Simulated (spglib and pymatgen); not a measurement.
TbSnPt in P-62m

```cif
data_Pt3Sn3Tb3
_chemical_formula_sum 'Tb3 Sn3 Pt3'
_space_group_name_H-M_alt 'P-62m'
_space_group_IT_number 189
_space_group_name_Hall 'P -6 -2'
_cell_length_a 7.48642
_cell_length_b 7.48642
_cell_length_c 4.02479
_cell_angle_alpha 90.000
_cell_angle_beta 90.000
_cell_angle_gamma 120.000
loop_
_atom_site_label
_atom_site_type_symbol
_atom_site_symmetry_multiplicity
_atom_site_Wyckoff_symbol
_atom_site_fract_x
_atom_site_fract_y
_atom_site_fract_z
_atom_site_occupancy
Tb1 Tb 3 g 0.40639 0.40639 0.50000 1
Sn1 Sn 3 f 0.00000 0.25820 0.00000 1
Pt1 Pt 2 c 0.33333 0.66667 0.00000 1
Pt2 Pt 1 b 0.00000 0.00000 0.50000 1
```

### Question
What layers does a cut along (001) meet, and what is the surface unit cell?

### Answer
Surface mesh 7.486 Å × 7.486 Å, angle 120.0°, area 48.54 Å². The stacking repeats (up to a lateral shift) every 4.025 Å. Layers (atoms within 0.1 Å grouped), per mesh:

```json
[
 {"layer": "1", "height (Å)": "0.00", "atoms": "Pt2 Sn3", "gap to next (Å)": "2.01"},
 {"layer": "2", "height (Å)": "2.01", "atoms": "Pt Tb3", "gap to next (Å)": "2.01"}
]
```

The structure is the DFT-relaxed one (GGA, GGA+U or r2SCAN) of Materials Project entry mp-1079790. By spglib and pymatgen, symprec 0.01 Å.
